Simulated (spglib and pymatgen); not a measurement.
Space group P6₃/mmc (No. 194); a = b = 5.956 Å, c = 14.807 Å, α = β = 90.00°, γ = 120.00°

| atom | site | symmetry | x | y | z |
|---|---|---|---|---|---|
| Ba | 4f | 3m. | 0.6667 | 0.3333 | 0.1230 |
| Ba | 2a | -3m. | 0.0000 | 0.0000 | 0.0000 |
| Al | 6h | mm2 | 0.1595 | 0.3189 | 0.2500 |
| Ga | 4f | 3m. | 0.3333 | 0.6667 | 0.1149 |

Q: List the strongest reflections for Cu Kα radiation (λ = 1.54184 Å).

A: Simulated powder pattern, Cu Kα, λ = 1.54184 Å (kinematic, ideal powder, no thermal factors, no anomalous dispersion; the 30 strongest lines at most, above 1 %, up to 2θ = 90°):

| 2θ (°) | I/Imax (%) | hkl |
|---|---|---|
| 11.95 | 5.0 | (0002) |
| 18.21 | 7.0 | (1 0 -1 1) |
| 20.99 | 18 | (1 0 -1 2) |
| 24.04 | 7.9 | (0004) |
| 24.97 | 8.3 | (1 0 -1 3) |
| 29.71 | 96 | (1 0 -1 4) |
| 30.01 | 100 | (1 1 -2 0) |
| 32.40 | 21 | (1 1 -2 2) |
| 34.94 | 6.6 | (1 0 -1 5) |
| 35.33 | 10 | (2 0 -2 1) |
| 36.91 | 11 | (2 0 -2 2) |
| 38.81 | 34 | (1 1 -2 4) |
| 40.52 | 7.6 | (1 0 -1 6) |
| 42.73 | 25 | (2 0 -2 4) |
| 48.27 | 5.2 | (2 1 -3 2) |
| 49.23 | 11 | (0008) |
| 51.24 | 7.3 | (2 0 -2 6) |
| 53.09 | 34 | (2 1 -3 4) |
| 53.28 | 20 | (3 0 -3 0) |
| 58.73 | 27 | (1 1 -2 8) |
| 59.26 | 9.6 | (3 0 -3 4) |
| 60.52 | 5.4 | (2 1 -3 6) |
| 62.36 | 18 | (2 2 -4 0) |
| 70.58 | 15 | (3 1 -4 4) |
| 71.11 | 4.7 | (1 1 -2 10) |
| 75.47 | 13 | (3 0 -3 8) |
| 79.94 | 5.0 | (1 0 -1 12) |
| 83.29 | 15 | (2 2 -4 8) |
| 86.31 | 10.0 | (3 2 -5 4) |
| 86.46 | 10 | (4 1 -5 0) |

Structure: Materials Project mp-569218, relaxed with DFT. Worked out with spglib and pymatgen to 0.01 Å.
